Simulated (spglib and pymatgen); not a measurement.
Space group P2₁ (No. 4); a = 5.9521 Å, b = 5.6320 Å, c = 8.1110 Å, α = γ = 90.00°, β = 102.83°

| atom | site | symmetry | x | y | z |
|---|---|---|---|---|---|
| Tm | 2a | 1 | 0.3468 | 0.8019 | 0.3147 |
| Zr | 2a | 1 | 0.8128 | 0.2926 | 0.2258 |
| F | 2a | 1 | 0.4620 | 0.1032 | 0.4781 |
| F | 2a | 1 | 0.0772 | 0.0668 | 0.2318 |
| F | 2a | 1 | 0.0545 | 0.5503 | 0.2418 |
| F | 2a | 1 | 0.4585 | 0.0111 | 0.7886 |
| F | 2a | 1 | 0.2452 | 0.8031 | 0.0271 |
| F | 2a | 1 | 0.1338 | 0.7997 | 0.5203 |
| F | 2a | 1 | 0.3808 | 0.4949 | 0.7819 |

Problem. How many optical modes are there at Γ, of which symmetry, and which show in IR and Raman spectra?

Solution. Point group 2, 18 atoms in the primitive cell, 54 modes. Γ = 27A + 27B. Acoustic: A + 2B. IR active: 26A + 25B. Raman active: 26A + 25B. Silent: none. (Labels as in phonopy's character tables, standard setting.)

Structure: Materials Project mp-1207980, relaxed with DFT. By spglib and pymatgen, symprec 0.01 Å.
